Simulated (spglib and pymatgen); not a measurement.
Space group P6₃/mmc (No. 194); a = b = 4.0026 Å, c = 15.0162 Å, α = β = 90.00°, γ = 120.00°

```json
[
 {"atom": "Tm", "site": "2b", "symmetry": "-6m2", "x": "0.0000", "y": "0.0000", "z": "0.2500"},
 {"atom": "Tm", "site": "2a", "symmetry": "-3m.", "x": "0.0000", "y": "0.0000", "z": "0.0000"},
 {"atom": "Ni", "site": "4f", "symmetry": "3m.", "x": "0.3333", "y": "0.6667", "z": "0.1360"},
 {"atom": "As", "site": "4f", "symmetry": "3m.", "x": "0.6667", "y": "0.3333", "z": "0.1200"}
]
```

In the conventional cell, repeated periodically, the As atom at (0.6667, 0.3333, 0.1200) of the first cell is replaced by Sc; no atom relaxes.

Q: What space group results, and how do the sites split?

A: Trigonal, point group 3m (order 6, from 24), Pearson symbol hP12. Sites in one of the equivalent settings:

Space group P3m1 (No. 156); a = b = 4.003 Å, c = 15.016 Å, α = β = 90.00°, γ = 120.00°

```csv
atom,site,symmetry,x,y,z
Tm,1a,3m.,0.0000,0.0000,0.7500
Tm,1a,3m.,0.0000,0.0000,0.2500
Tm,1a,3m.,0.0000,0.0000,0.5000
Tm,1a,3m.,0.0000,0.0000,0.0000
Ni,1c,3m.,0.6667,0.3333,0.6360
Ni,1b,3m.,0.3333,0.6667,0.3640
Ni,1b,3m.,0.3333,0.6667,0.1360
Ni,1c,3m.,0.6667,0.3333,0.8640
Sc,1c,3m.,0.6667,0.3333,0.1200
As,1b,3m.,0.3333,0.6667,0.8800
As,1b,3m.,0.3333,0.6667,0.6200
As,1c,3m.,0.6667,0.3333,0.3800
```

Coordinates from mp-1207672 of the Materials Project (computed, not measured). Worked out with spglib and pymatgen to 0.01 Å.
